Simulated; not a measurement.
System: CF3I, charge 0, singlet. CF3I (SMILES IC(F)(F)F).
B3LYP-D3(BJ)/def2-TZVP minimum from the program:
```xyz
5

F     -1.6786     1.1792    -0.2968
C     -1.1865    -0.0386    -0.0734
F     -1.7079    -0.5035     1.0611
F     -1.5652    -0.8368    -1.0707
I      0.9752     0.0317     0.0603
```
Charge 0, spin multiplicity 1.

Total energies in hartree. Radicals and triplets start from unrestricted determinants; spin-orbit coupling is neglected. Cores are frozen in correlated methods (noble-gas shells, and filled d and f shells in the p block). Past Kr the def2 sets carry scalar-relativistic core potentials. Spin-orbit terms, left out, reach several kcal/mol for Br and I, and more for heavier atoms.

```tsv
species	HF/def2-TZVPP	CCSD(T)/def2-TZVPP	HF/def2-QZVPP	CCSD(T)/def2-QZVPP	CCSD(T)/def2-SVP	CCSDT(Q)/def2-SVP
1: CF3I (SMILES IC(F)(F)F)	-632.98125	-634.07206	-632.99698	-634.18915	-633.36102	-633.36348
2: F (doublet)	-99.41180	-99.62506	-99.41589	-99.65118	-99.43472	-99.43491
3: C (triplet)	-37.69248	-37.78103	-37.69363	-37.78651	-37.71541	-37.71574
4: I (doublet)	-296.65857	-296.79430	-296.65973	-296.81374	-296.74085	-296.74112
```

**Question.** Work out the atomisation energy (electronic, to ground-state atoms) in kcal/mol: take Hartree-Fock from def2-QZVPP, extrapolate the CCSD(T) correlation energy as X^-3 (X = 3, 4), and add CCSDT(Q) - CCSD(T) in def2-SVP. 1 hartree = 627.51 kcal/mol.

**Answer.** 
Species 1: correlation (64·(-1.19217) - 27·(-1.09081))/37 = -1.26614; step -0.00246; E1 = -632.99698 + (-1.26614) + (-0.00246) = -634.26558
Species 2: correlation (64·(-0.23529) - 27·(-0.21326))/37 = -0.25137; step -0.00019; E2 = -99.41589 + (-0.25137) + (-0.00019) = -99.66745
Species 3: correlation (64·(-0.09288) - 27·(-0.08855))/37 = -0.09604; step -0.00033; E3 = -37.69363 + (-0.09604) + (-0.00033) = -37.79000
Species 4: correlation (64·(-0.15401) - 27·(-0.13573))/37 = -0.16735; step -0.00027; E4 = -296.65973 + (-0.16735) + (-0.00027) = -296.82735
-1·E1 +3·E2 +1·E3 +1·E4 = 0.64588 hartree = 405.3 kcal/mol.
